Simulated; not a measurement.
Potential energy surface of Li4, lowest singlet found (which spin is the ground state isn't settled by this scan): linear chain of 4 equally spaced Li atoms, symmetric stretch. Scanned: Li-Li spacing.

Level of theory: the program with full CI/cc-pVTZ, frozen core.

Scanned values (Å): 2.03, 2.26, 2.49, 2.70, 2.90, 3.10, 3.33, 3.62, 3.97, 4.35, 4.93, 5.51, 6.38, 7.25, 8.41, 9.86.

Task: Describe the profile: where are the wells and the tops?

Result: Lower than their neighbours: 2.90 Å (0.0 kJ/mol). Higher than their neighbours: 2.03 Å (184.8 kJ/mol, end of the scan), 9.86 Å (195.7 kJ/mol, end of the scan). The whole profile spans 195.7 kJ/mol.
